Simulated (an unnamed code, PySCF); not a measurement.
Gas-phase reaction (SMILES): C[Si](N)(N)N -> C[Si](N)N + [NH2] (NH2); the N-Si bond at the site shown breaks (other sites are not compared here).

Each molecule is optimised on its own at B3LYP-D3(BJ)/def2-TZVP (unnamed code), one conformer each, not searched for the lowest. Valence correlation only, unless marked. UHF or UKS for open shells. Spin-orbit coupling is left out. No relativistic terms. Basis-set limits of correlation are two-point, X^-3; Hartree-Fock from the larger set. The bracket is a focal-point correction in the basis named. Thermal terms are rigid-rotor harmonic-oscillator values from B3LYP-D3(BJ) frequencies (unnamed code or PySCF) at 298.15 K and 1 atm. 1 Eh = 627.5095 kcal/mol. Electronic entropy comes from spin alone.

| species | E, RI-MP2/CBS(cc-pV(T+d)Z,cc-pV(Q+d)Z)+[CCSD(T)-MP2]/cc-pV(T+d)Z (unnamed code) (Eh) | E, r2SCAN-D4/def2-TZVPD (unnamed code + dftd4) (Eh) | H - E (Eh) | G - E (Eh) |
|---|---|---|---|---|
| C[Si](N)(N)N | -496.77836 | -497.35073 | 0.12547 | 0.08448 |
| C[Si](N)N | -440.76809 | -441.30566 | 0.09613 | 0.05702 |
| [NH2] (NH2) | -55.82213 | -55.87179 | 0.02268 | 0.00058 |

Task: Work out ΔE and ΔH, ΔG, ΔS and the equilibrium constant at 298.15 K at the first level, then ΔH at the second.

Result: 
1. ΔE = [(-440.76809) + (-55.82213)] - [(-496.77836)] = 0.18814 Eh = 118.1 kcal/mol at RI-MP2/CBS(cc-pV(T+d)Z,cc-pV(Q+d)Z)+[CCSD(T)-MP2]/cc-pV(T+d)Z.
2. The terms H - E add up to -0.00666 Eh, so ΔH = (0.18814 + (-0.00666))×627.5095 = 113.9 kcal/mol.
3. The terms G - E add up to -0.02688 Eh, so ΔG = 101.2 kcal/mol, and ΔS = (-0.00666 - (-0.02688))×627509.5/298.15 = 42.6 cal/(mol K).
4. log10 K = -ΔG/(RT ln 10) = -74.2, with RT ln 10 = 1.3642 kcal/mol.
5. With ΔH and ΔS taken as constant, ΔG changes sign near ΔH/ΔS = 2670 K, a rough figure that leaves out heat capacities.
6. At r2SCAN-D4/def2-TZVPD the same steps give ΔE = 108.7 and ΔH = 104.6 kcal/mol, a shift of -9.3 from the first level.
7. These values are not checked against measurement here, since the tables used lack a sound gas-phase enthalpy of formation for at least one species.
